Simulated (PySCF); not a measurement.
Gas-phase reaction: InH + 2 Cl ⇌ InHCl2

Computed with PySCF and rigid-rotor harmonic-oscillator thermochemistry at 1 bar. † marks an energy on the PBE0/def2-TZVP geometry and frequencies. CCSD(T) freezes the core. Open shells (unrestricted): Cl (multiplicity 2, electronic degeneracy 6); the rest are closed-shell singlets. Spin-orbit splitting is ignored; it lowers the true energy and changes the entropy of Cl. B3LYP is the form with VWN-RPA correlation. In: scalar-relativistic def2 core potential, no spin-orbit coupling. InH, InHCl2: computed as isolated molecules; such fragments, hydroxides, amides, oligomers or adducts are transient or little studied in the gas. CCSD(T) isn't extrapolated to the basis-set limit; its ΔH°(298 K) is -591.4 kJ in def2-SVP and -628.0 kJ in def2-TZVPP. The harmonic model lacks anharmonicity and excited electronic states, which grow with temperature; levels with a mode under 35 cm⁻¹ are left out. Soft modes under 120 cm⁻¹ make the harmonic entropy rough for InHCl2.

ΔH° and ΔS° at 298 K: B3LYP/def2-TZVP† -603 kJ, -231 J/K; BLYP/def2-TZVP† -589 kJ, -231 J/K; CCSD(T)/def2-SVP† -591 kJ, -231 J/K; PBE/def2-TZVP† -649 kJ, -231 J/K; PBE0/def2-SVP† -639 kJ, -231 J/K; r2SCAN/def2-TZVP† -667 kJ, -231 J/K.

Task: With the heat capacities included, give log10 K (1 bar) at 500, 800, 1000, 1400, 2000 K from B3LYP/def2-TZVP†, BLYP/def2-TZVP†, CCSD(T)/def2-SVP†, PBE/def2-TZVP†, PBE0/def2-SVP†, r2SCAN/def2-TZVP†.

Result: 
| T (K) | B3LYP/def2-TZVP† | BLYP/def2-TZVP† | CCSD(T)/def2-SVP† | PBE/def2-TZVP† | PBE0/def2-SVP† | r2SCAN/def2-TZVP† |
|---|---|---|---|---|---|---|
| 500 | 50.9 | 49.4 | 49.7 | 55.7 | 54.7 | 57.6 |
| 800 | 27.3 | 26.4 | 26.5 | 30.3 | 29.6 | 31.5 |
| 1000 | 19.4 | 18.7 | 18.8 | 21.8 | 21.3 | 22.7 |
| 1400 | 10.4 | 9.9 | 10.0 | 12.1 | 11.8 | 12.8 |
| 2000 | 3.7 | 3.3 | 3.4 | 4.9 | 4.6 | 5.4 |
